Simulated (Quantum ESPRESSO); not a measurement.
Cs₂KYI₆, space group Fm-3m (No. 225):

```
CELL_PARAMETERS angstrom
      0.00000     6.41057     6.41057
      6.41057     0.00000     6.41057
      6.41057     6.41057     0.00000
ATOMIC_POSITIONS crystal
  K  0.50000 0.50000 0.50000
  Cs 0.75000 0.75000 0.75000
  Cs 0.25000 0.25000 0.25000
  Y  0.00000 0.00000 0.00000
  I  0.76397 0.23603 0.23603
  I  0.23603 0.76397 0.76397
  I  0.23603 0.76397 0.23603
  I  0.76397 0.23603 0.76397
  I  0.23603 0.23603 0.76397
  I  0.76397 0.76397 0.23603
```
The geometry is a computed Materials Project entry, not a measured one. It is Cs2KYI6 in Fm-3m; whether this form has been observed was not checked. Stability against distortions was not tested. The run has no spin polarisation.

| site | Wyckoff letter | site symmetry |
|---|---|---|
| K | b | m-3m |
| Cs | c | -43m |
| Y | a | m-3m |
| I | e | 4mm |

Cores are frozen. I had no test against all-electron runs. Spin–orbit coupling is left out, a limit on I.

### Question
Where does symmetry force the field gradient to vanish or to be axial, and what does a PBE PAW density (pw.x of a modified build of Quantum ESPRESSO, JTH datasets) with the all-electron reconstruction of Petrilli and co-workers give?

### Answer
| site | by symmetry | Vzz (a.u.) | η_Q |
|---|---|---|---|
| K | vanishes (cubic site) | 0 | – |
| Cs | vanishes (cubic site) | 0 | – |
| Y | vanishes (cubic site) | 0 | – |
| I | axial, η = 0 (an axis of order 3 or more) | 1.510 | 0.00 |
